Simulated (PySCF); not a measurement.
Precursor series Sc N(CH3)2-Br. Isolated molecules, 0 K electronic values unless said otherwise. One relaxed conformer stands for each flexible species; it need not be the lowest.

Calculation: TPSSh-D3(BJ)/def2-TZVP // PBE-D3(BJ)/def2-SVP in PySCF. 

```json
[
 {"species": "0 of 3 N(CH3)2 replaced by Br", "HOMO (eV)": "[?]", "charge on the central atom (meta-Löwdin) (e)": "1.12"},
 {"species": "1 of 3 N(CH3)2 replaced by Br", "HOMO (eV)": "-5.63", "charge on the central atom (meta-Löwdin) (e)": "1.14"},
 {"species": "2 of 3 N(CH3)2 replaced by Br ([Sc(N(CH3)2)(Br)2])", "HOMO (eV)": "[?]", "charge on the central atom (meta-Löwdin) (e)": "1.18"},
 {"species": "3 of 3 N(CH3)2 replaced by Br ([Sc(Br)3])", "HOMO (eV)": "-7.93", "charge on the central atom (meta-Löwdin) (e)": "1.21"}
]
```

### Question
What belongs in the gaps?

### Answer

- 0 of 3 N(CH3)2 replaced by Br, HOMO (eV): -4.95
- 2 of 3 N(CH3)2 replaced by Br ([Sc(N(CH3)2)(Br)2]), HOMO (eV): -6.40
